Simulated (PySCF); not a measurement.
Gas-phase reaction: 3 Al(CH₃)₂NH₂ + 2 NH₂ + C₃H₄ (cyclic) = 3 Al(CH₃)₃ + 5 NH

Energies from PySCF, thermal terms from the rigid-rotor harmonic-oscillator model, ideal gas at 1 bar. † marks an energy on the PBE0/def2-TZVP geometry and frequencies. Open shells (unrestricted): NH₂ (multiplicity 2), NH (multiplicity 3); the rest are closed-shell singlets. Methyl groups turn as free rotors in Al(CH₃)₂NH₂, Al(CH₃)₃. Al(CH₃)₂NH₂: computed as isolated molecules; such fragments, hydroxides, amides, oligomers or adducts are transient or little studied in the gas. The harmonic model lacks anharmonicity and excited electronic states, which grow with temperature; levels with a mode under 35 cm⁻¹ are left out.

ΔH° and ΔS° at 298 K: BLYP/def2-TZVP† 1337 kJ, 285 J/K; M06-2X/def2-TZVP† 1359 kJ, 285 J/K; PBE/def2-TZVP† 1395 kJ, 285 J/K.

Task: With the heat capacities included, give log10 K (1 bar) at 600, 800, 1000, 1800, 2000 K from BLYP/def2-TZVP†, M06-2X/def2-TZVP†, PBE/def2-TZVP†.

Result: 
```csv
T (K),BLYP/def2-TZVP†,M06-2X/def2-TZVP†,PBE/def2-TZVP†
600,-101.4,-103.3,-106.4
800,-72.2,-73.6,-76.0
1000,-54.7,-55.8,-57.7
1800,-23.7,-24.3,-25.3
2000,-19.8,-20.4,-21.3
```
